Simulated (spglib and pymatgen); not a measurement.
LaGePd in C2/m

Space group C2/m (No. 12); a = 10.547 Å, b = 4.569 Å, c = 7.675 Å, α = γ = 90.00°, β = 133.38°

```tsv
atom	site	symmetry	x	y	z
La	4i	m	0.0335	0.5000	0.2940
Ge	4i	m	0.1607	0.0000	0.1107
Pd	4i	m	0.1856	0.0000	0.7219
```

Decompose the zone-centre vibrations into irreducible representations and say which are IR or Raman active.

Point group 2/m, 6 atoms in the primitive cell, 18 modes. Γ = 6Ag + 3Bg + 3Au + 6Bu. Acoustic: Au + 2Bu. IR active: 2Au + 4Bu. Raman active: 6Ag + 3Bg. Silent: none. (Labels as in phonopy's character tables, standard setting.)

Structure: Materials Project mp-1222934, relaxed with DFT. Analysis: spglib and pymatgen, 0.01 Å.
